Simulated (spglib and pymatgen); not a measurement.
Total pair distribution g(r) of the ideal crystal, all pairs weighted alike, broadened by a Gaussian of σ = 0.08 Å:

```
r (Å) | g(r)
      1.6 |  0.00
      1.7 |  0.03
      1.8 | ###### 0.41
      1.9 | #################### 1.33
      2.0 | ################ 1.08
      2.1 | ############### 1.04
      2.2 | ################ 1.08
      2.3 | ################# 1.14
      2.4 | ############################## 2.00
      2.5 | ########################### 1.83
      2.6 | ####################### 1.52
      2.7 | ############################## 2.02
      2.8 | ################### 1.30
      2.9 | ############ 0.80
      3.0 | ################ 1.08
      3.1 | ############# 0.89
      3.2 | ##### 0.32
      3.3 | ###### 0.40
      3.4 | ############## 0.96
      3.5 | ################# 1.15
      3.6 | ########## 0.70
      3.7 | ##### 0.30
      3.8 | ######### 0.60
      3.9 | ############## 0.95
      4.0 | ########### 0.73
      4.1 | ########### 0.76
      4.2 | ############### 1.04
      4.3 | ################### 1.27
      4.4 | ########################### 1.81
      4.5 | ########################## 1.72
      4.6 | ####################### 1.59
      4.7 | ####################### 1.58
      4.8 | ################ 1.07
      4.9 | ########## 0.68
      5.0 | ##### 0.36
      5.1 | #### 0.27
      5.2 | ####### 0.47
      5.3 | ############### 1.04
      5.4 | ################## 1.19
      5.5 | ############## 0.93
      5.6 | ############## 0.95
      5.7 | ################### 1.31
      5.8 | ################### 1.27
      5.9 | ########## 0.71
      6.0 | ###### 0.42
```

Problem. Which structure gives this pair distribution?
(A) Ho2MnNiO6, P2₁/c (No. 14), a = 5.2596 Å, b = 5.6025 Å, c = 9.1661 Å, α = γ = 90.00°, β = 124.27°
(B) Ca3MnNiO6, R-3c, hexagonal axes (No. 167), a = b = 9.2277 Å, c = 10.6678 Å, α = β = 90.00°, γ = 120.00°
(C) Sm2MnNiO6, P2₁/c (No. 14), a = 5.3705 Å, b = 5.6332 Å, c = 9.3505 Å, α = γ = 90.00°, β = 124.81°
(D) Ca2NiWO6, P2₁/c (No. 14), a = 5.4542 Å, b = 5.6454 Å, c = 9.4675 Å, α = γ = 90.00°, β = 124.64°

Solution. B, Ca3MnNiO6, R-3c, hexagonal axes (No. 167), a = b = 9.2277 Å, c = 10.6678 Å, α = β = 90.00°, γ = 120.00°

Other candidates: Sm2MnNiO6, DFT-relaxed, Materials Project mp-555010; Ho2MnNiO6, DFT-relaxed, Materials Project mp-1212340; Ca2NiWO6, DFT-relaxed, Materials Project mp-19114.

Coordinates from mp-22533 of the Materials Project (computed, not measured). Worked out with spglib and pymatgen to 0.01 Å.
